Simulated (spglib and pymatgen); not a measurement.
```cif
data_I48Mo24
_chemical_formula_sum 'Mo24 I48'
_space_group_name_H-M_alt 'Cmce'
_space_group_IT_number 64
_space_group_name_Hall '-C 2ac 2'
_cell_length_a 16.50477
_cell_length_b 12.78122
_cell_length_c 12.78316
_cell_angle_alpha 90.000
_cell_angle_beta 90.000
_cell_angle_gamma 90.000
loop_
_atom_site_label
_atom_site_type_symbol
_atom_site_symmetry_multiplicity
_atom_site_Wyckoff_symbol
_atom_site_fract_x
_atom_site_fract_y
_atom_site_fract_z
_atom_site_occupancy
Mo1 Mo 8 f 0.00000 0.13171 0.06622 1
Mo2 Mo 8 f 0.00000 0.43364 0.36836 1
Mo3 Mo 8 d 0.11402 0.00000 0.00000 1
I1 I 16 g 0.38056 0.29190 0.06905 1
I2 I 16 g 0.11925 0.06929 0.20800 1
I3 I 8 f 0.00000 0.34374 0.15595 1
I4 I 8 d 0.28636 0.00000 0.00000 1
```

Task: Decompose the zone-centre vibrations into irreducible representations and say which are IR or Raman active.

Result: Point group mmm, 36 atoms in the primitive cell, 108 modes. Γ = 14Ag + 13B1g + 13B2g + 14B3g + 11Au + 16B1u + 16B2u + 11B3u. Acoustic: B1u + B2u + B3u. IR active: 15B1u + 15B2u + 10B3u. Raman active: 14Ag + 13B1g + 13B2g + 14B3g. Silent: 11Au. (Labels as in phonopy's character tables, standard setting.)

The structure is the DFT-relaxed one (GGA, GGA+U or r2SCAN) of Materials Project entry mp-1198690. Worked out with spglib and pymatgen to 0.01 Å.
